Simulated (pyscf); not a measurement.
Optimised with ωB97X-D3(BJ)/def2-SVP in PySCF. Correlated levels are frozen-core, on RHF or UHF. ΔMP2 is the change of the MP2 total energy from the triple- to the quadruple-zeta basis.

Question: For the elementary gas-phase step `[AlH2][Cl]` + `[H]` [doublet] -> `[ClH]` + `[AlH2]` [doublet] (doublet surface; Al–Cl broken, Cl–H formed), what barrier and reaction energy does CCSD(T)/def2-TZVPP + ΔMP2(QZVPP) give, measured from the separated reactants?

Answer: ΔE‡ = 0.94 eV, ΔE = +0.66 eV. Zero-point energy shifts the barrier by +0.03 eV. It is an atom transfer, with an imaginary mode of 1639i cm⁻¹. On the product side the descent ends in a complex, 0.31 eV under the separated species and 0.51 eV under the saddle at ωB97X-D3(BJ)/def2-TZVP. At ωB97X-D3(BJ) the barrier from the zero used here is 1.05 eV. The same reactants have a lower exit, to [HAl–Cl]• + H₂ (barrier +0.15 eV at ωB97M-D3(BJ), against +0.97 eV here). One saddle was located; it need not be the lowest between these sides. The angle at the transferred Cl is 131°. The CCSD(T) − MP2 part came from the unnamed code, without density fitting, on the same reference.
